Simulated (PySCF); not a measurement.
Gas-phase reaction: InCl3 + 2 H → InHCl2 + HCl

Computed with PySCF and rigid-rotor harmonic-oscillator thermochemistry at 1 bar. † marks an energy on the PBE0/def2-TZVP geometry and frequencies. MP2 freezes the core. Open shells (unrestricted): H (multiplicity 2); the rest are closed-shell singlets. In: scalar-relativistic def2 core potential, no spin-orbit coupling. InHCl2: computed as isolated molecules; such fragments, hydroxides, amides, oligomers or adducts are transient or little studied in the gas. MP2 isn't extrapolated to the basis-set limit; its ΔH°(298 K) is -301.1 kJ in def2-SVP and -325.9 kJ in def2-TZVPP. The harmonic model lacks anharmonicity and excited electronic states, which grow with temperature; levels with a mode under 35 cm⁻¹ are left out. Soft modes under 120 cm⁻¹ make the harmonic entropy rough for InCl3, InHCl2.

ΔH° and ΔS° at 298 K: BLYP/def2-TZVP† -359 kJ, -70 J/K; MP2/def2-SVP† -301 kJ, -70 J/K; MP2/def2-TZVPP† -326 kJ, -70 J/K.

### Question
With the heat capacities included, give log10 K (1 bar) at 600, 1200, 1400, 1600, 1800 K from BLYP/def2-TZVP†, MP2/def2-SVP†, MP2/def2-TZVPP†.

### Answer
```
T (K)  BLYP/def2-TZVP†  MP2/def2-SVP†  MP2/def2-TZVPP†
-----  ---------------  -------------  ---------------
600               27.3           22.3             24.5
1200              11.3            8.8              9.9
1400               8.9            6.8              7.7
1600               7.2            5.3              6.1
1800               5.8            4.1              4.9
```
